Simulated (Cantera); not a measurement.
Cantera with NASA thermochemical tables; ideal gases at 1 bar, condensed phases pure. Values are per mole of reaction as written; species without (g) are pure solids or liquids, kept so even where they would boil at 1 bar.

Problem. Between 300 and 2050 K, where is each reaction favourable under standard conditions?
- 2 NaF + O(g) → Na2O + F2(g)

Solution. 
- 2 NaF + O(g) → Na2O + F2(g): ΔG° is 479 kJ at 300 K and 486 kJ at 2050 K; it stays positive (K < 1). ΔH° is 459 kJ and ΔS° -13 J/K at 2050 K.
